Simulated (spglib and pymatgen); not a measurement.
Space group P4/mmm (No. 123); a = b = 3.9176 Å, c = 6.8286 Å, α = β = γ = 90.00°

| atom | site | symmetry | x | y | z |
|---|---|---|---|---|---|
| Al | 1c | 4/mmm | 0.5000 | 0.5000 | 0.0000 |
| P | 1b | 4/mmm | 0.0000 | 0.0000 | 0.5000 |
| Pt | 4i | 2mm. | 0.0000 | 0.5000 | 0.2871 |
| Pt | 1a | 4/mmm | 0.0000 | 0.0000 | 0.0000 |

Q: Generate every atomic position in the conventional cell.

A: 7 atoms, in fractional coordinates:

| atom | x | y | z |
|---|---|---|---|
| Al | 0.5000 | 0.5000 | 0.0000 |
| P | 0.0000 | 0.0000 | 0.5000 |
| Pt | 0.0000 | 0.5000 | 0.2871 |
| Pt | 0.0000 | 0.5000 | 0.7129 |
| Pt | 0.5000 | 0.0000 | 0.2871 |
| Pt | 0.5000 | 0.0000 | 0.7129 |
| Pt | 0.0000 | 0.0000 | 0.0000 |

The structure is the DFT-relaxed one (GGA, GGA+U or r2SCAN) of Materials Project entry mp-1025271. Analysis: spglib and pymatgen, 0.01 Å.
